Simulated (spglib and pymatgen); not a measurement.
Space group P6₃/mmc (No. 194); a = 5.959 Å, b = 5.959 Å, c = 14.599 Å, α = 90.00°, β = 90.00°, γ = 120.00°

```
atom  site  symmetry       x       y       z
----  ----  --------  ------  ------  ------
Ba      2b      -6m2  0.0000  0.0000  0.2500
Ba      4f       3m.  0.6667  0.3333  0.0946
Dy      2a      -3m.  0.0000  0.0000  0.0000
Ru      4f       3m.  0.3333  0.6667  0.1644
O       6h       mm2  0.0193  0.5096  0.2500
O      12k       .m.  0.1761  0.3523  0.0882
```

In the conventional cell, repeated periodically, the Ba atom at (0.0000, 0.0000, 0.2500) of the first cell is removed; no atom relaxes.

Task: Give the symmetry of the changed crystal and its independent sites.

Result: Hexagonal, point group -6m2 (order 12, from 24), Pearson symbol hP29. Sites in one of the equivalent settings:

Space group P-6m2 (No. 187); a = b = 5.959 Å, c = 14.599 Å, α = β = 90.00°, γ = 120.00°

| atom | site | symmetry | x | y | z |
|---|---|---|---|---|---|
| Ba | 1b | -6m2 | 0.0000 | 0.0000 | 0.5000 |
| Ba | 2i | 3m. | 0.6667 | 0.3333 | 0.1554 |
| Ba | 2h | 3m. | 0.3333 | 0.6667 | 0.3446 |
| Dy | 2g | 3m. | 0.0000 | 0.0000 | 0.2500 |
| Ru | 2i | 3m. | 0.6667 | 0.3333 | 0.4144 |
| Ru | 2h | 3m. | 0.3333 | 0.6667 | 0.0856 |
| O | 3k | mm2 | 0.5096 | 0.0193 | 0.5000 |
| O | 3j | mm2 | 0.0193 | 0.5096 | 0.0000 |
| O | 6n | .m. | 0.3523 | 0.1761 | 0.3382 |
| O | 6n | .m. | 0.1761 | 0.3523 | 0.1618 |

Structure: Materials Project mp-541720, relaxed with DFT. By spglib and pymatgen, symprec 0.01 Å.
